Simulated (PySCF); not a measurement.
Input file for PySCF: R-B3LYP/LANL2DZ on FIMg (SMILES [F][Mg][I]), a point of a bond scan (R = 2.279 Å).

```python
from pyscf import gto, scf, dft, mp
from pyscf.data.elements import chemcore

mol = gto.M(
    atom='''
    Mg   -0.00000000   -0.00000000   -1.60062692
    F    -0.00000000   -0.00000000   -3.35143998
    I     0.00000000    0.00000000    0.67830399
    ''',
    basis='lanl2dz',
    ecp={'I': 'lanl2dz', 'Mg': 'lanl2dz'},
    charge=0, spin=0, verbose=3, max_memory=1800)
mf = dft.RKS(mol, xc='b3lyp')
mf.conv_tol = 1e-8
mf.max_cycle = 100
mf.kernel()
if not mf.converged:
    mf = mf.newton().run(mf.mo_coeff, mf.mo_occ)
```

Output:

```
converged SCF energy = -112.189553664309
```

The run converged.

Cost: about 2.5 core-seconds (a rough figure).
